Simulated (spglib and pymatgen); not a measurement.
HfFeSi₂ in Immm

```cif
data_Fe12Hf12Si24
_chemical_formula_sum 'Hf12 Fe12 Si24'
_space_group_name_H-M_alt 'Immm'
_space_group_IT_number 71
_space_group_name_Hall '-I 2 2'
_cell_length_a 5.10356
_cell_length_b 7.65663
_cell_length_c 16.84024
_cell_angle_alpha 90.000
_cell_angle_beta 90.000
_cell_angle_gamma 90.000
loop_
_atom_site_label
_atom_site_type_symbol
_atom_site_symmetry_multiplicity
_atom_site_Wyckoff_symbol
_atom_site_fract_x
_atom_site_fract_y
_atom_site_fract_z
_atom_site_occupancy
Hf1 Hf 8 l 0.00000 0.23750 0.09610 1
Hf2 Hf 4 j 0.50000 0.00000 0.14200 1
Fe1 Fe 4 h 0.00000 0.24530 0.50000 1
Fe2 Fe 8 k 0.25000 0.25000 0.25000 1
Si1 Si 8 l 0.00000 0.15130 0.36010 1
Si2 Si 4 j 0.00000 0.50000 0.20250 1
Si3 Si 4 f 0.24300 0.50000 0.00000 1
Si4 Si 4 e 0.24680 0.00000 0.00000 1
Si5 Si 4 i 0.00000 0.00000 0.21580 1
```

Question: What layers does a cut along (100) meet, and what is the surface unit cell?

Answer: Surface mesh 7.657 Å × 16.840 Å, angle 90.0°, area 128.94 Å². The stacking repeats (up to a lateral shift) every 2.552 Å. Layers (atoms within 0.1 Å grouped), per mesh:

```csv
layer,height (Å),atoms,gap to next (Å)
1,0.00,Fe2 Hf6 Si8,1.28
2,1.28,Si4 Fe4,1.28
```

The structure is the DFT-relaxed one (GGA, GGA+U or r2SCAN) of Materials Project entry mp-28378. (spglib and pymatgen; tolerance 0.01 Å.)
